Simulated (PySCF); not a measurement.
Gas-phase reaction: AlH + 5 NH → AlH₃.NH₃ + 4 N

Energies from PySCF, thermal terms from the rigid-rotor harmonic-oscillator model, ideal gas at 1 bar. † marks an energy on the PBE0/def2-TZVP geometry and frequencies. MP2 and CCSD(T) freeze the core. Open shells (unrestricted): NH (multiplicity 3), N (multiplicity 4); the rest are closed-shell singlets. Adducts (AlH₃.NH₃) have no counterpoise correction, and HF, PBE, BLYP, B3LYP and PBE0 lack dispersion. AlH₃.NH₃: computed as isolated molecules; such fragments, hydroxides, amides, oligomers or adducts are transient or little studied in the gas. MP2 isn't extrapolated to the basis-set limit. CCSD(T) isn't extrapolated to the basis-set limit.

MP2/def2-SVP† gives ΔH°(298 K) = -318 kJ.

Task: What do ωB97M-V/def2-TZVP†, CCSD(T)/def2-SVP†, BLYP/def2-TZVP† give?

Result: ωB97M-V/def2-TZVP†: -154 kJ; CCSD(T)/def2-SVP†: -270 kJ; BLYP/def2-TZVP†: -40 kJ. For scale, ΔH°(298 K) is -318 kJ at this level, -154 kJ at ωB97M-V/def2-TZVP†, and runs from -372 to 60 kJ over the 20 levels computed.
